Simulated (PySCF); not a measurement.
NaH, SMILES [NaH].

The structure is a stationary point at B3LYP-D3(BJ)/def2-TZVPD.

Two levels are set side by side: PBE/def2-TZVPD (PySCF) and CAM-B3LYP/def2-TZVPD (PySCF). Same geometry, gas phase. Differences are taken from unrounded values.

| quantity | CAM-B3LYP | PBE | PBE minus CAM-B3LYP |
|---|---|---|---|
| orbital gap (eV) | 5.67 | 2.44 | -3.23 |
| highest occupied level (eV) | -6.49 | -4.25 | 2.24 |
| lowest empty level (eV) | -0.82 | -1.80 | -0.98 |
| dipole moment (D) | 6.21 | 5.70 | -0.51 |
| mean polarisability (bohr³) | 38.8 | 47.7 | 8.9 |

PBE's occupied levels lie high since its potential decays too fast outside the molecule; exact exchange lowers them and widens the gap. Loosely held outer electrons make PBE densities more polarisable. Differences between two approximate levels are no errors against the true value.

Rough cost on one machine, each run with all the roots and properties that it gave: CAM-B3LYP against PBE within a factor of 2.
